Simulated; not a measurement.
**Sc2NF2 MXene monolayer in a perpendicular field**

What dipole does a perpendicular field induce in the Sc2NF2 MXene monolayer? A positive field points along +c.

Calculated with an electronic-structure code; plane-wave DFT, PBE-D3(BJ), built-in PAW.

This is a report of a sequence of runs, with most program output left out.

### 1. The structure

The cell holds 5 atoms: 2 F, 2 Sc and 1 N. Its edges and angles: a = 3.155 Å, b = 3.155 Å, c = 40.180 Å, α = 90.0°, β = 90.0°, γ = 120.0°. Vacuum lies along c.

### 2. Relaxation

The starting cell is a guess, so the in-plane lattice and the atoms are relaxed first, with the slab cut off from its images along the normal.

Contents of input.yaml:

```yaml
crystal:
  lattice:
    - [3.15458, 0.0, 0.0]
    - [-1.57729, 2.7319464183, 0.0]
    - [0.0, 0.0, 40.1802396943]
  atoms:
    - { symbol: F, position: [0.3333333333, 0.6666666667, 0.4430038281] }
    - { symbol: Sc, position: [0.6666666667, 0.3333333333, 0.4690217571], spin: 1.0 }
    - { symbol: "N", position: [0.0, 0.0, 0.5] }
    - { symbol: Sc, position: [0.3333333333, 0.6666666667, 0.5309782429], spin: 1.0 }
    - { symbol: F, position: [0.6666666667, 0.3333333333, 0.5569961719] }
  periodic: [true, true, false]
magnetization:
  spin_polarized: true
kpoints:
  mp_grid: { grid: [12, 12, 1] }
hamiltonian:
  xc: pbe
  dispersion: d3bj
scf:
  occupations: { method: fermi_dirac, width: 0.05 }
  convergence: { dr2_threshold: 1.0e-09 }
relax:
  f_tol: 0.004
  max_steps: 90
  cell: {}
output:
  write_potential: true
  write_density: true
  volumetric_format: npy
```

The run is started by

```sh
dft run input.yaml --threads 2 --pin off --max-ram 3072MiB --backend cpu --events-out ev --progress --plain --runs-dir out
```

The job ended after 52 s (2 threads of Intel Xeon 6975P-C (Granite Rapids), shared host; peak memory 0.86 GiB).

The steps of the relaxation:

```
step  energy less that of the first step (eV)  largest force component (eV/Å)  volume (Å³)
   1                                   0.0000                          1.9371       346.28
   2                                  -0.2614                          0.3166       345.40
   3                                  -0.2741                          0.0426       348.71
   4                                  -0.2741                          0.0195       349.99
   5                                  -0.2741                          0.0006       350.07
  6*                                  -0.2766                          0.0007       350.07
   7                                  -0.2764                          0.0002       350.33
  8*                                  -0.2766                          0.0002       350.33
```

Relaxation steps marked * repeat the geometry before them on a plane-wave basis chosen anew for their cell, so energy and pressure can jump there.

The run keeps the 12 symmetry operations that it works with, so distortions that break them were not tested.

```
cell as run  before  after  change
      a (Å)   3.155  3.173  +0.6 %
      b (Å)   3.155  3.173  +0.6 %
```

The atoms that moved most (Å, along periodic axes as changes of fractional coordinates times the final cell, across vacuum about the mean position):

```
atom     dx     dy      dz  length
  F1  0.000  0.000  -0.131   0.131
  F5  0.000  0.000   0.131   0.131
 Sc2  0.000  0.000   0.022   0.022
 Sc4  0.000  0.000  -0.022   0.022
```

The relaxed structure:

```cif
data_structure
_symmetry_space_group_name_H-M 'P 1'
_symmetry_Int_Tables_number 1
_cell_length_a 3.1730
_cell_length_b 3.1730
_cell_length_c 40.1802
_cell_angle_alpha 90.000
_cell_angle_beta 90.000
_cell_angle_gamma 120.000
_cell_volume 350.33
loop_
_atom_site_label
_atom_site_type_symbol
_atom_site_fract_x
_atom_site_fract_y
_atom_site_fract_z
_atom_site_occupancy
F1 F 0.33333 0.66667 0.43975 1
Sc2 Sc 0.66667 0.33333 0.46957 1
N3 N 0.00000 0.00000 0.50000 1
Sc4 Sc 0.33333 0.66667 0.53043 1
F5 F 0.66667 0.33333 0.56025 1
```

Numbers from this step:

```
energy at zero smearing : -6282.0868 eV
```

The lattice constant a goes from 3.155 to 3.173 Å.

### 3. Single point, field 0

A sawtooth potential applies the field, turning back in the middle of the vacuum. With the dipole correction the typed value is the field outside the slab. The induced dipole is small, so the SCF threshold is tight.

The cell differs from the one that the last finished run ended in (c 40.180 → 22.842 Å).

Contents of input.yaml:

```yaml
crystal:
  lattice:
    - [3.1729800892, 0.0, 0.0]
    - [-1.5864900446, 2.747881363, 0.0]
    - [0.0, 0.0, 22.8419338118]
  atoms:
    - { symbol: F, position: [0.3333333333, 0.6666666667, 0.394012174] }
    - { symbol: Sc, position: [0.6666666667, 0.3333333333, 0.4464773509] }
    - { symbol: "N", position: [0.0, 0.0, 0.5] }
    - { symbol: Sc, position: [0.3333333333, 0.6666666667, 0.5535226491] }
    - { symbol: F, position: [0.6666666667, 0.3333333333, 0.605987826] }
kpoints:
  mp_grid: { grid: [18, 18, 1] }
  band_path:
    path: [[0, 0, 0], [0.5, 0, 0], [0.33333333, 0.33333333, 0], [0, 0, 0]]
    npoints: 16
hamiltonian:
  xc: pbe
  dispersion: d3bj
scf:
  occupations: { method: fermi_dirac, width: 0.02585 }
  convergence: { dr2_threshold: 1.0e-10 }
efield:
  axis: 3
  dipole_correction: true
  ramp_position: 0.97
  ramp_width: 0.06
  amplitude: 0
output:
  dos: { projected: true, e_range: [-6, 5] }
  write_potential: true
  write_density: true
  volumetric_format: npy
  elf: true
```

The job ended after 7.9 s (2 threads; peak memory 0.61 GiB).

This step gave:

```
energy at zero smearing   : -6282.0870 eV
work function, upper face : 3.839 eV
dipole along the normal   : 1.70e-7 e·Å
```

Running mean over a fixed 2.7 Å (it still follows the layers) of the planar mean; the ramp of the sawtooth is left out. The electron's electrostatic potential energy less the Fermi level by z:

z (Å), electron's electrostatic potential energy less the Fermi level (eV) and a bar from the least value:
```
        3        3.8 ##############################
        4        3.8 ##############################
        5        3.8 ##############################
        6        3.8 ##############################
        7        3.7 ##############################
        8        0.6 #######################
        9       -5.2 ###########
       10       -9.5 ##
       11      -10.3 
       12      -10.1 
       13       -9.1 ###
       14       -4.1 #############
       15        1.3 #########################
       16        3.8 ##############################
       17        3.8 ##############################
       18        3.8 ##############################
       19        3.8 ##############################
```

The density of states has structure finer than the step of the table below, so its rows give means over 0.25 eV, whole bins alone (the curve runs from -6 to 1.99 eV). Peaks (eV: height): -5.060: 7.65, -4.350: 35.3.

The density of states by energy, zero at the Fermi level; means over each step:

```
energy (eV)  density of states (states/eV a cell)
      -5.50                                     0
      -5.25                                  1.82
      -5.00                                  3.34
      -4.75                                  1.71
      -4.50                                  4.20
      -4.25                                  8.11
      -4.00                                  3.31
      -3.75                                  1.98
      -3.50                                 0.243
      -3.25                                     0
      -3.00                                     0
      -2.75                                     0
      -2.50                                     0
      -2.25                                     0
      -2.00                                     0
      -1.75                                     0
      -1.50                                     0
      -1.25                                     0
      -1.00                                 0.159
      -0.75                                 0.936
      -0.50                                  1.02
      -0.25                                  1.10
       0.00                                  1.22
       0.25                                  1.59
       0.50                                  1.09
       0.75                                  1.50
       1.00                                  2.12
       1.25                                  1.67
       1.50                                  1.66
       1.75                                  1.48
```

Projected DOS per atom over height of the atomic layer and energy from the Fermi level. Layers: F Sc N Sc F from below.

Ten even steps from '0' (0.0 states/eV) to '9' (4.8 states/eV), each cell a mean:
```
01010
01010
01010
01010
01010
01010
01010
00000
00000
00000
00000
00000
00000
00000
00000
00100
00400
01910
00200
00400
00000
00000
```
Columns: height of the atomic layer (Å) from 9 to 13.8; rows upwards: energy from the Fermi level (eV) from -5.96 to 1.96.

The electronic bands at the labelled points (eV, zero at the Fermi level):

```
  point  band 17  band 18  band 19  band 20  band 21  band 22  band 23  band 24
      Γ    -7.00    -4.54    -3.59    -3.59     0.92     0.92     1.06     2.16
halfway    -7.04    -4.66    -4.37    -3.81    -0.18     1.58     1.80     2.17
      M    -7.09    -5.26    -4.29    -3.92    -0.95     2.04     2.76     2.87
halfway    -7.05    -5.18    -4.41    -4.33    -0.14     2.12     2.25     2.40
      K    -7.04    -4.96    -4.96    -4.36     1.17     1.55     1.55     2.57
halfway    -7.05    -4.73    -4.37    -4.08     0.38     0.63     2.36     2.51
      Γ    -7.00    -4.54    -3.59    -3.59     0.92     0.92     1.06     2.16
```

ELF in the ca plane at fractional y = 0.333, with atoms of Sc and F within 0.2 Å of it. It is the smooth field of the valence electrons, not physical close to the nuclei.

Ten even steps from '0' (0.00) to '9' (0.82), each cell a mean:
```
00000000000000011114652243101588741000000000
00000000000000000048677112115999963100000000
00000000000000000067248212116967973100000000
00000000000000000048786112114899963100000000
00000000000000012113541243101478631000000000
00000000000000135531014773121012100000000000
00000000000000246752126874232000000000000000
00000000000000135520013663111023210000000000
```
Columns run along c (16.0 Å, from fractional 0.12 to 0.82 of the cell), rows up along a (3.2 Å). Atoms in or near the plane, at fractional coordinates: Sc at (0.45, 0.67), F at (0.61, 0.67).

Electrostatic potential energy in the ca plane at fractional y = 0.333, with atoms of Sc and F within 0.2 Å of it. With pseudopotentials it is smooth inside the atoms' cores, unlike the true potential.

Ten even steps from '0' (-42 eV) to '9' (5 eV), each cell a mean:
```
99999999999999999999986445788888887999999999
99999999999999999999862001689988610499999999
99999999999999999999861000589998400289999999
99999999999999999999863002689888721599999999
99999999999999999999986546888888888999999999
99999999999999999999988888888766789999999999
99999999999999999999998889988766789999999999
99999999999999999999988778888777789999999999
```
Columns run along c (16.0 Å, from fractional 0.07 to 0.77 of the cell; values clipped at the 3rd and 97th percentile), rows up along a (3.2 Å). Atoms in or near the plane, at fractional coordinates: Sc at (0.45, 0.67), F at (0.61, 0.67).

Valence density in the ca plane at fractional y = 0.333, with atoms of Sc and F within 0.2 Å of it. It is the smooth field of the valence electrons, not physical close to the nuclei.

Values in units of 1e0 e/Å³, 5 rows by 16 columns, each cell a mean:
```
0.0 0.0 0.0 0.0 0.0 0.0 0.2 2.3 0.5 0.2 0.6 1.6 0.1 0.0 0.0 0.0
0.0 0.0 0.0 0.0 0.0 0.0 0.6 6.2 1.2 0.1 2.0 6.8 0.1 0.0 0.0 0.0
0.0 0.0 0.0 0.0 0.0 0.0 0.3 2.5 0.5 0.2 0.7 1.7 0.1 0.0 0.0 0.0
0.0 0.0 0.0 0.0 0.0 0.1 0.3 0.2 0.4 0.4 0.3 0.1 0.0 0.0 0.0 0.0
0.0 0.0 0.0 0.0 0.0 0.1 0.3 0.2 0.4 0.4 0.3 0.1 0.0 0.0 0.0 0.0
```
Columns run along c (16.0 Å, from fractional 0.12 to 0.82 of the cell), rows up along a (3.2 Å). Atoms in or near the plane, at fractional coordinates: Sc at (0.45, 0.67), F at (0.61, 0.67).

The work function of the upper face is 3.84 eV.

### 4. Single point, field 0.1 V/Å

input.yaml: that of step 3 with these lines changed.

```diff
@@ -27,5 +27,4 @@
   ramp_width: 0.06
-  amplitude: 0
+  amplitude: 0.1
 output:
-  dos: { projected: true, e_range: [-6, 5] }
   write_potential: true
@@ -33,2 +32 @@
   volumetric_format: npy
-  elf: true
```

It took 9.2 s on 2 threads; peak memory 0.59 GiB; 18 s of CPU time.

The dipole is 0.0239 e·Å.

### 5. Single point, field -0.1 V/Å

input.yaml: that of step 4 with these lines changed.

```diff
@@ -27,3 +27,3 @@
   ramp_width: 0.06
-  amplitude: 0.1
+  amplitude: -0.1
 output:
```

Elapsed: 9.2 s, on 2 threads; peak memory 0.57 GiB.

The dipole is -0.0239 e·Å.

### 6. Response, atoms held

This step: plane-wave DFT, PBE-D3(BJ), built-in PAW; response to a field along the normal, atoms held.

The dipoles give the slope, and the difference of two potentials shows where the field is screened.

This step gave:

- equivalent conductor thickness p/(ε₀AE): 4.966 Å
- distance between the outer atoms: 4.842 Å

The dipole of the cell by applied field:

```
applied field (V/Å)  dipole of the cell (e·Å)
            -0.1000                   -0.0239
             0.0000                    1.7e-7
             0.1000                    0.0239
```

Local field over the applied field, running mean. From the potentials at -0.1 and 0.1 V/Å; running mean over 2.5 Å. Table of local field over applied field by z:

```
z (Å)  local field over applied field
 4.14                           1.000
 4.57                           1.000
 5.00                           1.000
 5.28                           0.999
 5.71                           0.998
 6.14                           0.994
 6.57                           0.982
 6.85                           0.965
 7.28                           0.910
 7.71                           0.821
 8.14                           0.712
 8.42                           0.633
 8.85                           0.511
 9.28                           0.383
 9.71                           0.269
 9.99                           0.209
10.42                           0.138
10.85                          0.0887
11.28                          0.0591
11.56                          0.0591
11.99                          0.0887
12.42                           0.138
12.85                           0.209
13.13                           0.269
13.56                           0.383
13.99                           0.511
14.42                           0.633
14.70                           0.712
15.13                           0.821
15.56                           0.910
15.99                           0.965
16.27                           0.982
16.70                           0.994
17.13                           0.998
17.56                           0.999
17.85                           1.000
18.27                           1.000
18.70                           1.000
```

The induced electron density oscillates, so the rows of the table below give means over windows of 0.5 Å about each position, cut where the curve ends. Its maxima inside the range that stand out by 2 % of the span (Å: e/Å³ per V/Å): 8.42: 0.00323, 9.14: 0.00179, 10.14: 0.00175, 13.28: -3.5e-4, 13.99: -0.00118. Its minima: 8.85: 0.00118, 9.57: 3.5e-4, 12.71: -0.00175, 13.71: -0.00179, 14.42: -0.00323.

Electrons, planar mean, per unit field. The induced electron density by z; means over each step:

```
z (Å)  induced electron density (e/Å³ per V/Å)
  4.5                                   2.0e-7
  5.0                                   8.1e-7
  5.5                                   3.4e-6
  6.0                                   1.4e-5
  6.5                                   5.8e-5
  7.0                                   2.2e-4
  7.5                                   7.5e-4
  8.0                                  0.00207
  8.5                                  0.00273
  9.0                                  0.00150
  9.5                                   7.0e-4
 10.0                                  0.00132
 10.5                                  0.00117
 11.0                                   4.8e-4
 11.5                                  -4.8e-5
 12.0                                  -7.2e-4
 12.5                                 -0.00141
 13.0                                  -9.5e-4
 13.5                                 -0.00104
 14.0                                 -0.00167
 14.5                                 -0.00289
 15.0                                 -0.00157
 15.5                                  -5.2e-4
 16.0                                  -1.5e-4
 16.5                                  -3.7e-5
 17.0                                  -9.1e-6
 17.5                                  -2.1e-6
 18.0                                  -5.2e-7
 18.5                                  -1.3e-7
```

By hand: between -0.1 and 0.1 V/Å the dipole changes by 0.04785 e·Å, a slope of 0.2393 e·Å²/V. A perfect conductor of thickness t has p = ε₀AEt, so t = 180.95 × 0.2393 / 8.719 = 4.97 Å (e/ε₀ = 180.95 V·Å, A in Å²).

The induced dipole is that of a conductor 4.97 Å thick.

### 7. Results

| Property | Result |
| --- | --- |
| gap without field | none |
| work function, upper face | 3.84 eV |
| equivalent conductor thickness, atoms held | 4.97 Å |

**Reading.** The induced dipole equals that of a perfect conductor 4.97 Å thick, while the outer atoms lie 4.84 Å apart. There is no gap over 0.03 eV, with or without the field. The first relaxation ran with spin and lost its moment, and the later runs have none; other magnetic states were not tried. The MXene's terminations sit over the metal atoms of its far layer; the site over carbon or nitrogen, which some compounds prefer, was not run.

[Logs are printed without paths, hosts, clocks, repeated set-up lines and the standing remarks that a program may print on its own settings, such as how far it seeks lower states.]

[Hosts, paths, dates, database ids (printed as entryN), source tags and the programs' standing remarks are cut or masked in the printed files.]

[Maps of the electrostatic potential energy from the program leave out the sawtooth potential of an applied field or a dipole correction, so their vacuum need not be flat; planar profiles and work functions include it.]
